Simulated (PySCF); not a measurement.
CCl2F2, triplet, at the geometry of the source list (a higher spin typed on purpose: for a closed-shell molecule this is an excited state); PySCF with HF/STO-3G.

Input for PySCF:
```python
from pyscf import gto, scf

mol = gto.Mole()
mol.atom = '''
    F    -0.06370000   -0.92590000   -1.02210000
    C    -0.00730000   -0.08000000    0.00410000
    F    -0.09460000   -0.81350000    1.11140000
    Cl   -1.37300000    1.04080000   -0.07470000
    Cl    1.53870000    0.77860000   -0.01870000
'''
mol.basis = 'sto-3g'
mol.spin = 2
mol.verbose = 4
mol.build()

mf = scf.UHF(mol)
mf.kernel()
mo_i, mo_e, stable_i, stable_e = mf.stability(internal=True, external=True, return_status=True, nroots=6, tol=1e-6)
print('internally stable:', stable_i, ' externally stable:', stable_e)
if not stable_i:
    umf = mf.copy()
    umf.scf_summary = {}
    umf.kernel(umf.make_rdm1(mo_i, mf.mo_occ))
mf.analyze()
```

It wrote (shortened):

```
PySCF version 2.14.0

[INPUT] verbose = 4
[INPUT] num. atoms = 5
[INPUT] num. electrons = 58
[INPUT] charge = 0
[INPUT] spin (= nelec alpha-beta = 2S) = 2
[INPUT] symmetry False subgroup None
[INPUT] Mole.unit = angstrom
[INPUT] Symbol           X                Y                Z      unit          X                Y                Z       unit  Magmom
[...]
nuclear repulsion = 303.565314050594
number of shells = 19
number of NR pGTOs = 99
number of NR cGTOs = 33
basis = sto-3g
ecp = {}

******** <class 'pyscf.scf.uhf.UHF'> ********
method = UHF
initial guess = minao
damping factor = 0
level_shift factor = 0
DIIS = <class 'pyscf.scf.diis.CDIIS'>
diis_start_cycle = 1
diis_space = 8
diis_damp = 0
SCF conv_tol = 1e-09
SCF conv_tol_grad = None
SCF max_cycles = 50
direct_scf = True
direct_scf_tol = 1e-13
number electrons alpha = 30  beta = 28
Set gradient conv threshold to 3.16228e-05
init E= -1142.67390616527

cycle= 1 E= -1142.16107583245  delta_E= 0.513  |g|= 0.423  |ddm|= 2.98
cycle= 2 E= -1142.29822791182  delta_E= -0.137  |g|= 0.143  |ddm|= 0.895
cycle= 3 E= -1142.31459948007  delta_E= -0.0164  |g|= 0.0435  |ddm|= 0.242
cycle= 4 E= -1142.31926594953  delta_E= -0.00467  |g|= 0.0122  |ddm|= 0.278
cycle= 5 E= -1142.31981336343  delta_E= -0.000547  |g|= 0.00658  |ddm|= 0.0695
cycle= 6 E= -1142.32005848807  delta_E= -0.000245  |g|= 0.00357  |ddm|= 0.0464
cycle= 7 E= -1142.32017016147  delta_E= -0.000112  |g|= 0.00155  |ddm|= 0.0398
cycle= 8 E= -1142.32019210392  delta_E= -2.19e-05  |g|= 0.000798  |ddm|= 0.0181
cycle= 9 E= -1142.32019731309  delta_E= -5.21e-06  |g|= 0.000269  |ddm|= 0.0108
cycle= 10 E= -1142.32019782818  delta_E= -5.15e-07  |g|= 0.000223  |ddm|= 0.00286
cycle= 11 E= -1142.32019781548  delta_E= 1.27e-08  |g|= 0.000223  |ddm|= 8.64e-05
cycle= 12 E= -1142.3201978682  delta_E= -5.27e-08  |g|= 0.00023  |ddm|= 0.000295
cycle= 13 E= -1142.32019732846  delta_E= 5.4e-07  |g|= 0.000142  |ddm|= 0.00363
cycle= 14 E= -1142.32019706008  delta_E= 2.68e-07  |g|= 3.37e-05  |ddm|= 0.00451
cycle= 15 E= -1142.32019705967  delta_E= 4.07e-10  |g|= 9.43e-06  |ddm|= 0.000533
Extra cycle  E= -1142.32019705984  delta_E= -1.69e-10  |g|= 5.97e-06  |ddm|= 2.59e-05
converged SCF energy = -1142.32019705984  <S^2> = 2.0050632  2S+1 = 3.0033736
uhf_internal: lowest eigs of H = [-0.11025863  0.06150715  0.0832341   0.13934421  0.17612237  0.3447965 ]
<class 'pyscf.scf.uhf.UHF'> wavefunction has an internal instability
[...]
<class 'pyscf.scf.uhf.UHF'> wavefunction is stable in the real -> complex stability analysis
<class 'pyscf.scf.uhf.UHF'> wavefunction has an UHF/UKS -> GHF/GKS instability
internally stable: False  externally stable: False
converged SCF energy = -1142.33596116863  <S^2> = 2.0046829  2S+1 = 3.0031203
Total Energy =                       -1142.320197059836346
[...]
One-electron Energy =                -2190.603518809964953
Two-electron Energy =                  744.718007699534155
Two-electron Coulomb Energy =          825.559764732266899
DFT Exchange-Correlation Energy =      -80.841757032732744
**** MO energy ****
                             alpha | beta                alpha | beta
[...]
To work with the spin densities directly, `use mulliken_meta_spin()` only printing them here.

 ** Mulliken spin pop alpha/beta on meta-lowdin orthogonal AOs **
 ** Mulliken Spin Density (per AO)  **
spin_pop of  0 F 1s        0.00000
spin_pop of  0 F 2s        0.00073
spin_pop of  0 F 2px      -0.00390
spin_pop of  0 F 2py       0.00513
spin_pop of  0 F 2pz      -0.01672
spin_pop of  1 C 1s        0.00003
spin_pop of  1 C 2s        0.24768
spin_pop of  1 C 2px      -0.01311
spin_pop of  1 C 2py       0.30820
spin_pop of  1 C 2pz       0.03182
spin_pop of  2 F 1s        0.00000
spin_pop of  2 F 2s        0.00073
spin_pop of  2 F 2px      -0.00396
spin_pop of  2 F 2py       0.00767
spin_pop of  2 F 2pz      -0.01921
spin_pop of  3 Cl 1s        0.00000
spin_pop of  3 Cl 2s        0.00002
spin_pop of  3 Cl 3s        0.02357
spin_pop of  3 Cl 2px       0.00010
spin_pop of  3 Cl 2py       0.00002
spin_pop of  3 Cl 2pz       0.00000
spin_pop of  3 Cl 3px       0.57226
spin_pop of  3 Cl 3py       0.13084
spin_pop of  3 Cl 3pz       0.00085
spin_pop of  4 Cl 1s        0.00000
spin_pop of  4 Cl 2s        0.00002
spin_pop of  4 Cl 3s        0.02355
spin_pop of  4 Cl 2px       0.00011
spin_pop of  4 Cl 2py       0.00002
spin_pop of  4 Cl 2pz       0.00000
spin_pop of  4 Cl 3px       0.51861
spin_pop of  4 Cl 3py       0.18350
spin_pop of  4 Cl 3pz       0.00143
 ** Mulliken Spin Density (per atom)  **
spin density of  0 F =     -0.01476
spin density of  1 C =      0.57462
spin density of  2 F =     -0.01476
spin density of  3 Cl =      0.72766
spin density of  4 Cl =      0.72724
 ** Mulliken pop alpha/beta on meta-lowdin orthogonal AOs **
 ** Mulliken pop       alpha | beta **
[...]
In total            30.00000 | 28.00000
 ** Mulliken atomic charges   ( Nelec_alpha | Nelec_beta ) **
charge of  0F =     -0.09316  (     4.53920      4.55396 )
charge of  1C =      0.16700  (     3.20381      2.62919 )
charge of  2F =     -0.09316  (     4.53920      4.55396 )
charge of  3Cl =      0.00983  (     8.85892      8.13125 )
charge of  4Cl =      0.00949  (     8.85887      8.13164 )
Dipole moment(X, Y, Z, Debye): -0.04372, -0.45478,  0.02335
```
